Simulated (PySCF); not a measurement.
ReO3Cl, SMILES [O]=[Re](=[O])(=[O])[Cl], multiplicity 1.

Geometry optimised at PBE0-D3(BJ)/def2-SVP. The multiplicity is an assumed one; other spin states were not compared. The isomer is the one that the SMILES or the coordinates give; other isomers of the formula were not compared. The def2 effective core potentials stand for the cores of Re; spin–orbit coupling is left out.

The numbers are results of HF/def2-TZVP run with PySCF, not measurements.

Symmetry labels are those of the subgroup Cs that the program uses (full group C3v).

Computed valence orbital energies around the gap with their symmetry:
| orbital | symmetry | energy (eV) |
|---|---|---|
| HOMO−7 | A' | -17.93 |
| HOMO−6 | A' | -16.57 |
| HOMO−5 | A" | -14.84 |
| HOMO−4 | A' | -14.84 |
| HOMO−3 | A' | -14.62 |
| HOMO−2 | A" | -14.34 |
| HOMO−1 | A" | -13.86 |
| HOMO | A' | -13.86 |
| LUMO | A" | -0.07 |
| LUMO+1 | A' | -0.07 |
| LUMO+2 | A' | 0.81 |
| LUMO+3 | A' | 2.24 |
